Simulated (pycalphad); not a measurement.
An equivalent pycalphad script:

```python
from pycalphad import Database, equilibrium, calculate, variables as v
import numpy as np
db = Database('COST507.tdb')
comps = ['TI', 'TA', 'VA']
phases = ['BCC_A2', 'HCP_A3', 'LIQUID']
eq = equilibrium(db, comps, phases, {v.X('TA'): 0.036, v.T: np.arange(2850, 499, -50), v.P: 101325, v.N: 1}, output=['HM', 'SM'])
```

Computed with pycalphad from the COST 507 light-alloy database (1999), at 1 atm. These are 1990s assessments: newer ones move some temperatures and phases. Amounts are mole fractions of atoms. Kinetics are ignored, which matters at the lower temperatures.

Results at three of the temperatures:

```
T = 2450.00 K, P = 101325 Pa, N = 1 mol of atoms
G = -175947 J/mol, H = 93904 J/mol, S = 110.14 J/(mol K)  (SER reference)
chemical potentials (J/mol): Ti -173740, Ta -235066
phase             fraction      x(Ti)      x(Ta)
LIQUID              1.0000     0.9640     0.0360
```

```
T = 1600.00 K, P = 101325 Pa, N = 1 mol of atoms
G = -92514 J/mol, H = 43995 J/mol, S = 85.32 J/(mol K)  (SER reference)
chemical potentials (J/mol): Ti -90956, Ta -134229
phase             fraction      x(Ti)      x(Ta)
BCC_A2              1.0000     0.9640     0.0360
```

```
T = 750.00 K, P = 101325 Pa, N = 1 mol of atoms
G = -29992 J/mol, H = 13232 J/mol, S = 57.63 J/(mol K)  (SER reference)
chemical potentials (J/mol): Ti -29670, Ta -38640
phase             fraction      x(Ti)      x(Ta)
HCP_A3              0.9837     0.9759     0.0241
BCC_A2              0.0163     0.2448     0.7552
```

Changes of the phase set, refined by bisection:

| T (K) | phases above | phases below |
|---|---|---|
| 1986.9 | LIQUID | BCC_A2 + LIQUID |
| 1970.1 | BCC_A2 + LIQUID | BCC_A2 |
| 1101.7 | BCC_A2 | BCC_A2 + HCP_A3 |

BCC_A2 is bcc; HCP_A3 is hcp.
